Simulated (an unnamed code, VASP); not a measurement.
# Cross-check of SnGeSe2 between VASP and the unnamed code, part 2 of 2

Wanted: the spread between two codes on one cell, functional and k mesh. Of the first pair: The structure shown is the start of the unnamed-code relaxation below; VASP solves that cell, so the two are compared at the walk's first step.

VASP 6.6.1 and the unnamed code.

So far: The starting structure; the unnamed code: relaxation, revPBE; VASP: single point, revPBE, start cell, pair 1.

## 3. VASP: single point, revPBE, start cell, pair 1 (continued)

Level of this step: revPBE; plane waves and PAW (Sn_d, Se, Ge_d) (VASP).

Numbers of over 12 decimals in the logs are rounded to 6 here.

Parts of OUTCAR (step 3):

```text
ion  position               nearest neighbor table
   1  0.891  0.000  0.366-   2 2.63   3 2.67   3 2.67
   2  0.000  0.000  0.279-   1 2.63   4 2.67   4 2.67
   3  0.500  0.500  0.356-   4 2.63   1 2.67   1 2.67
   4  0.391  0.500  0.269-   3 2.63   2 2.67   2 2.67

  LATTYP: Found a simple orthorhombic cell.
 ALAT       =     3.9560880000
 B/A-ratio  =     1.1465965873
 C/A-ratio  =     7.4735412862

 Subroutine GETGRP returns: Found  2 space group operations
 (whereof  2 operations were pure point group operations)

The static configuration has the point symmetry C_1h.

 Found     12 irreducible k-points:

   k-points           NKPTS =     12   k-points in BZ     NKDIM =     12   number of bands    NBANDS=     26

   dimension x,y,z NGX =    30 NGY =   28 NGZ =  196
   dimension x,y,z NGXF=    60 NGYF=   56 NGZF=  392

   ENCUT  =  410.0 eV  30.13 Ry    5.49 a.u.   7.49  6.53 48.81*2*pi/ulx,y,z

   NELECT =      40.0000    total number of electrons

 k-points in reciprocal lattice and weights: Automatic mesh
   0.00000000  0.00000000  0.00000000       0.033
   0.20000000  0.00000000  0.00000000       0.067
   0.40000000  0.00000000  0.00000000       0.067
   0.00000000  0.16666667  0.00000000       0.067
   0.20000000  0.16666667  0.00000000       0.133
   0.40000000  0.16666667  0.00000000       0.133
   0.00000000  0.33333333  0.00000000       0.067
   0.20000000  0.33333333  0.00000000       0.133
   0.40000000  0.33333333  0.00000000       0.133
   0.00000000  0.50000000  0.00000000       0.033
   0.20000000  0.50000000  0.00000000       0.067
   0.40000000  0.50000000  0.00000000       0.067

 dipolmoment           0.000000      0.000000      0.010359 electrons x Angstroem

 average (electrostatic) potential at core
       1-109.3750       2 -60.8261       3 -60.8373       4 -82.1800

 E-fermi :  -2.0423

 k-point     1 :       0.0000    0.0000    0.0000
  band No.  band energies     occupation
    ...
     16      -6.0145      2.00000
     17      -5.5440      2.00000
     18      -4.3675      2.00000
     19      -4.2123      2.00000
     20      -2.8004      2.00000
     21      -1.4239      0.00001
     22       0.0445      0.00000
     23       0.6734      0.00000
     24       1.1110      0.00000
     25       1.2342      0.00000
    ...

 k-point     2 :       0.2000    0.0000    0.0000
  band No.  band energies     occupation
    ...
     16      -5.3983      2.00000
     17      -5.3382      2.00000
     18      -4.1787      2.00000
     19      -3.6619      2.00000
     20      -3.2136      2.00000
     21      -1.0301      0.00000
     22      -0.3762      0.00000
     23       0.3972      0.00000
     24       0.6189      0.00000
     25       1.3555      0.00000
    ...

 k-point     3 :       0.4000    0.0000    0.0000
  band No.  band energies     occupation
    ...
     16      -4.8144      2.00000
     17      -4.7882      2.00000
     18      -4.3055      2.00000
     19      -3.7263      2.00000
     20      -2.6812      1.99999
     21      -1.2775      0.00000
     22      -0.2759      0.00000
     23      -0.0710      0.00000
     24       0.0109      0.00000
     25       1.0321      0.00000
    ...

  Total        2.3544082      2.7534286      1.2159022      0.0000000      0.0000000      0.0731664
  in kB        7.1098009      8.3147556      3.6717602      0.0000000      0.0000000      0.2209468
  external PRESSURE =       6.3654389 kB  Pullay stress =       0.0000000 kB

  energy-cutoff  :      410.00
  volume of cell :      530.56
      direct lattice vectors                 reciprocal lattice vectors
     4.536037000  0.000000000  0.000000000     0.220456756  0.000000000  0.000000000
     0.000000000  3.956088000  0.000000000     0.000000000  0.252774964  0.000000000
     0.000000000  0.000000000 29.565987000     0.000000000  0.000000000  0.033822649

 POSITION                                       TOTAL-FORCE (eV/Angst)
 -----------------------------------------------------------------------------------
      4.04161      0.00000     10.83341         0.763065      0.000000      0.981758
      0.00000      0.00000      8.25212         0.400947      0.000000     -1.034310
      2.26802      1.97804     10.53170        -0.870699      0.000000     -0.473762
      1.77359      1.97804      7.95041        -0.293314      0.000000      0.526314
 -----------------------------------------------------------------------------------
    total drift:                               -0.001016      0.000000     -0.000799

  FREE ENERGIE OF THE ION-ELECTRON SYSTEM (eV)
  ---------------------------------------------------
  free  energy   TOTEN  =       -15.2646741130 eV

  energy  without entropy=      -15.2646735597  energy(sigma->0) =      -15.26467384

 vacuum level on the upper side and lower side of the slab         1.802         1.697

 total charge
# of ion       s       p       d       tot
------------------------------------------
    1        1.340   0.854  10.003  12.197
    2        1.467   2.334   0.026   3.827
    3        1.469   2.356   0.029   3.855
    4        1.332   0.745  10.005  12.082
--------------------------------------------------
tot          5.609   6.288  20.064  31.961

[... 3 further parts left out ...]
```

## 4. Differences

Known differences besides the potentials themselves: the unnamed code cuts the interaction across the vacuum, VASP repeats the sheet with a dipole correction (LDIPOL); the data sets hold 60 valence electrons in the unnamed code (on its default PAW (the set named soft_2) files) and 40 in VASP; the cutoff is 420 eV in the unnamed code and 410 eV in VASP; the unnamed code makes its cores anew for this functional, VASP keeps those of its PBE data sets. Total energies have different zeros and are not compared.

Forces (eV/Å; atoms numbered as in POSCAR):

```tsv
atom	unnamed code x, y, z	VASP x, y, z
Sn1	0.746, 0.000, 0.961	0.763, 0.000, 0.982
Se2	0.411, 0.000, -1.021	0.401, 0.000, -1.034
Se3	-0.856, 0.000, -0.478	-0.871, 0.000, -0.474
Ge4	-0.300, 0.000, 0.539	-0.293, 0.000, 0.526
```

The forces differ by 11 meV/Å r.m.s., which is 1.9 % of the r.m.s. force of 0.586 eV/Å (both taken over all components). Where the cell holds vacuum, a pressure given here is an average over it and none of the material.

## 5. The unnamed code: relaxation, revPBE

This run makes the geometry at which the two programs are then compared.

The structure compared here is the end of the unnamed-code relaxation.

This is the run of step 2 again, met here at its other cell.

## 6. VASP: single point, revPBE, relaxed cell, pair 2

The same cell, functional, mesh and smearing now go to VASP, with its own data sets.

INCAR

```
SYSTEM = SnGeSe2
PREC = Accurate
ENCUT = 410
EDIFF = 1E-06
NELM = 120
ISMEAR = -1
SIGMA = 0.05
LREAL = .FALSE.
ALGO = Normal
GGA = RE
NBANDS = 26
LORBIT = 11
LWAVE = .FALSE.
LCHARG = .FALSE.
ISIF = 2
LDIPOL = .TRUE.
IDIPOL = 3
DIPOL = 0.5 0.5 0.318
LVHAR = .TRUE.
LASPH = .TRUE.
GGA_COMPAT = .FALSE.
EFERMI = MIDGAP
NELMDL = -8
```

POSCAR

```
SnGeSe2
1.0
    4.6541680301      0.0000000000      0.0000000000
    0.0000000000      4.0991204384      0.0000000000
    0.0000000000      0.0000000000     29.5659873279
Sn Se Ge
1 2 1
Direct
    0.9009670030      0.0000000000      0.3643944698
    0.0140983055      0.0000000000      0.2735382611
    0.4835402267      0.5000000000      0.3589506108
    0.3833944649      0.5000000000      0.2737537449
```

KPOINTS

```
Automatic mesh
0
Gamma
5 6 1
0 0 0
```

Potentials, in the order of the species: Sn_d, Se and Ge_d (PBE family, release 64).

Launch:

```sh
$ mpirun -np 1 vasp_std
```

The log of the run:

```text
[banner, memory and clock lines left out]
running    1 mpi-ranks, on    1 nodes
[...]
[... a notice as in an earlier step ...]

 LDA part: xc-table for (Slater+PW92), standard interpolation
 POSCAR, INCAR and KPOINTS ok, starting setup
[...]
entering main loop
       N       E                     dE             d eps       ncg     rms          rms(c)
DAV:   1     0.254375506361E+03    0.25438E+03   -0.15504E+04   800   0.109E+03
DAV:   2     0.210793599066E+02   -0.23330E+03   -0.22915E+03   736   0.247E+02
DAV:   3    -0.145945407219E+02   -0.35674E+02   -0.35322E+02   918   0.111E+02
DAV:   4    -0.158410661221E+02   -0.12465E+01   -0.12416E+01   734   0.252E+01
[...]
DAV:  25    -0.154835748718E+02   -0.15778E-05   -0.27937E-08   568   0.562E-04    0.862E-05
DAV:  26    -0.154835763657E+02   -0.14939E-05   -0.22691E-08   510   0.468E-04    0.457E-05
DAV:  27    -0.154835766357E+02   -0.26994E-06   -0.34760E-09   502   0.275E-04
   1 F= -.15483577E+02 E0= -.15483576E+02  d E =-.785837E-06
```

From OUTCAR (step 6):

```text
  Total       -0.0212769     -0.0391961     -0.0135830      0.0000000      0.0000000      0.0084630
  in kB       -0.0604359     -0.1113342     -0.0385816      0.0000000      0.0000000      0.0240385
  external PRESSURE =      -0.0701172 kB  Pullay stress =       0.0000000 kB

 POSITION                                       TOTAL-FORCE (eV/Angst)
 -----------------------------------------------------------------------------------
      4.19325      0.00000     10.77368         0.011203      0.000000      0.015948
      0.06562      0.00000      8.08743        -0.009912      0.000000     -0.010177
      2.25048      2.04956     10.61273        -0.008602      0.000000      0.008331
      1.78438      2.04956      8.09380         0.007311      0.000000     -0.014103
 -----------------------------------------------------------------------------------
    total drift:                               -0.000292      0.000000     -0.000391

  FREE ENERGIE OF THE ION-ELECTRON SYSTEM (eV)
  ---------------------------------------------------
  free  energy   TOTEN  =       -15.4835766357 eV

  energy  without entropy=      -15.4835758498  energy(sigma->0) =      -15.48357624

[... 1 part as in an earlier step ...]

[... 2 further parts left out ...]
[key lines of the parts left out:]
E-fermi :  -2.3813
```

## 7. Differences

What differs besides the data sets and the points named for the pairs above, as far as they apply: the data sets hold 60 valence electrons in the unnamed code (on its default PAW (the set named soft_2) files) and 40 in VASP. Total energies have different zeros and are not compared.

Both answers:

```tsv
quantity	unnamed code	VASP	difference
gap on the k mesh (eV)	1.199	1.198	+0.001
```

The largest component of a force difference here is 14 meV/Å. A gap on the mesh is an upper bound, since the band edges may lie between its points. Where the cell holds vacuum, a pressure given here is an average over it and none of the material.

## 8. Outcome

| Quantity | Value |
| --- | --- |
| r.m.s. force difference (single point, revPBE, start cell, pair 1) | 1.9 % of the r.m.s. force |
| difference in gap on the k mesh (single point, revPBE, relaxed cell, pair 2) | 0.0012 eV |
| r.m.s. force difference (single point, revPBE, relaxed cell, pair 2) | 8.5 meV/Å |

In words: The r.m.s. force difference is 8.5 meV/Å (single point, revPBE, relaxed cell, pair 2), within the 12 meV/Å picked in this series as the mark of a large difference. The data sets hold unlike numbers of valence electrons (60 in the unnamed code and 40 in VASP), so part of the differences may come from the potentials. How closely two codes agree says nothing of how well the functional describes the real material.

[Lines on the potential files, build, host, timing and source positions are cut from VASP's logs without a mark.]

[Logs are printed without paths, hosts, clocks, repeated set-up lines and the standing remarks that a program may print on its own settings, such as how far it seeks lower states.]

[Hosts, paths, dates, database ids (printed as entryN), source tags and the programs' standing remarks are cut or masked in the printed files.]

[VASP runs that did not converge can be left out without a line of their own.]
